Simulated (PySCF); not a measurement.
Gas-phase reaction: TeF4 + 2 ClF = TeF6 + Cl2

Computed with PySCF and rigid-rotor harmonic-oscillator thermochemistry at 1 bar. † marks an energy on the PBE0/def2-TZVP geometry and frequencies; other levels use their own. MP2 freezes the core. All species are closed-shell singlets. Te: scalar-relativistic def2 core potential, no spin-orbit coupling. MP2 isn't extrapolated to the basis-set limit; its ΔH°(298 K) is -308.7 kJ in def2-SVP and -337.6 kJ in def2-TZVPP. The harmonic model lacks anharmonicity and excited electronic states, which grow with temperature; levels with a mode under 35 cm⁻¹ are left out.

ΔH° and ΔS° at 298 K: BLYP/def2-TZVP† -227 kJ, -204 J/K; MP2/def2-SVP† -309 kJ, -204 J/K; MP2/def2-TZVPP† -338 kJ, -204 J/K; PBE/def2-SVP -261 kJ, -201 J/K; r2SCAN/def2-TZVP† -333 kJ, -204 J/K.

With the heat capacities included, give log10 K (1 bar) at 500, 1000, 1200, 2000, 2500 K from BLYP/def2-TZVP†, MP2/def2-SVP†, MP2/def2-TZVPP†, PBE/def2-SVP, r2SCAN/def2-TZVP†.


```tsv
T (K)	BLYP/def2-TZVP†	MP2/def2-SVP†	MP2/def2-TZVPP†	PBE/def2-SVP	r2SCAN/def2-TZVP†
500	13.2	21.6	24.7	16.8	24.2
1000	1.4	5.7	7.2	3.4	7.0
1200	-0.5	3.1	4.3	1.2	4.1
2000	-4.2	-2.1	-1.3	-3.1	-1.5
2500	-5.3	-3.6	-3.0	-4.4	-3.1
```
